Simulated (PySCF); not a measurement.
H5NbO5, SMILES [OH][Nb]([OH])([OH])([OH])[OH], multiplicity 1.

Geometry optimised at B3LYP-D3(BJ)/def2-SVP. The multiplicity is an assumed one; other spin states were not compared. The def2 effective core potentials stand for the cores of Nb; spin–orbit coupling is left out. Other conformers were not sampled.

Method: PySCF with B3LYP-D3(BJ)/def2-SVP.

Frequencies are harmonic and unscaled.

| mode | ν (cm⁻¹) | IR (km/mol) | moving atoms (share of kinetic energy) |
|---|---|---|---|
| 1 | 21 | 1.5 | O 67 %, H 31 % |
| 2 | 120 | 1.0 | O 72 %, H 26 % |
| 3 | 138 | 19.9 | O 49 %, H 38 %, Nb 13 % |
| 4 | 199 | 3.9 | O 59 %, H 22 %, Nb 19 % |
| 5 | 219 | 1.1 | O 65 %, H 32 % |
| 6 | 228 | 36.0 | O 65 %, Nb 20 %, H 16 % |
| 7 | 287 | 51.9 | O 58 %, H 41 % |
| 8 | 306 | 58.7 | H 77 %, O 23 % |
| 9 | 334 | 0.1 | H 59 %, O 38 % |
| 10 | 376 | 114.3 | H 78 %, O 21 % |
| 11 | 403 | 294.3 | H 73 %, O 26 % |
| 12 | 435 | 206.3 | H 64 %, O 35 % |
| 13 | 445 | 31.4 | H 85 %, O 15 % |
| 14 | 518 | 181.3 | H 51 %, O 49 % |
| 15 | 579 | 268.6 | H 74 %, O 26 % |
| 16 | 584 | 155.8 | H 67 %, O 33 % |
| 17 | 620 | 66.8 | O 81 %, H 16 % |
| 18 | 692 | 167.6 | H 52 %, O 42 % |
| 19 | 699 | 200.8 | O 52 %, H 24 %, Nb 24 % |
| 20 | 721 | 186.7 | O 62 %, Nb 24 %, H 14 % |
| 21 | 723 | 8.9 | O 89 %, H 10 % |
| 22 | 776 | 180.7 | O 42 %, H 41 %, Nb 17 % |
| 23 | 3848 | 161.1 | H 94 % |
| 24 | 3850 | 211.0 | H 94 % |
| 25 | 3853 | 7.5 | H 94 % |
| 26 | 3874 | 185.2 | H 94 % |
| 27 | 3940 | 258.3 | H 94 % |
